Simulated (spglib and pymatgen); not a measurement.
Space group Fd-3m, origin choice 1 (No. 227); a = b = c = 12.508 Å, α = β = γ = 90.00°

| atom | site | symmetry | x | y | z |
|---|---|---|---|---|---|
| Zr | 48f | 2.mm | 0.0000 | 0.0000 | 0.1816 |
| Zr | 16d | .-3m | 0.6250 | 0.6250 | 0.6250 |
| Pd | 32e | .3m | 0.4090 | 0.4090 | 0.4090 |
| O | 16c | .-3m | 0.1250 | 0.1250 | 0.1250 |

Primitive lattice vectors (Å):
```
0.0000  6.2542  6.2542
6.2542  0.0000  6.2542
6.2542  6.2542  0.0000
```

**Question.** Give the reciprocal lattice vectors (with 2π) and the volume of the Brillouin zone.

**Answer.** rows in 1/Å:
```
-0.5023   0.5023   0.5023
 0.5023  -0.5023   0.5023
 0.5023   0.5023  -0.5023
```

Zone volume 0.5070 Å⁻³.

**Question.** Reduce the Γ-centred 6×6×6 Monkhorst–Pack mesh by symmetry and time reversal: how many points are left?

**Answer.** 16 of 216.

The structure is the DFT-relaxed one (GGA, GGA+U or r2SCAN) of Materials Project entry mp-22479. By spglib and pymatgen, symprec 0.01 Å.
